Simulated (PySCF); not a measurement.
Gas-phase reaction: SiBr4 + 2 SiH3Br → 3 SiH2 + 3 Br2

Method: PySCF energies plus ideal-gas RRHO corrections (1 bar). The comparison is the NASA 1993 polynomial table, which mixes measured and estimated data. † marks an energy on the PBE0/def2-TZVP geometry and frequencies. All species are closed-shell singlets. Br: all electrons, no relativistic terms. The table's entry may be an old estimate for SiBr4, SiH3Br, SiH2 (not checked at source).

ωB97X-V/def2-TZVP† gives ΔH°(298 K) = 1503.7 kJ.

**Question.** What does BLYP/def2-TZVP† give, and where does the table lie?

**Answer.** BLYP/def2-TZVP†: 1305.5 kJ. Table: 1400.7 kJ.
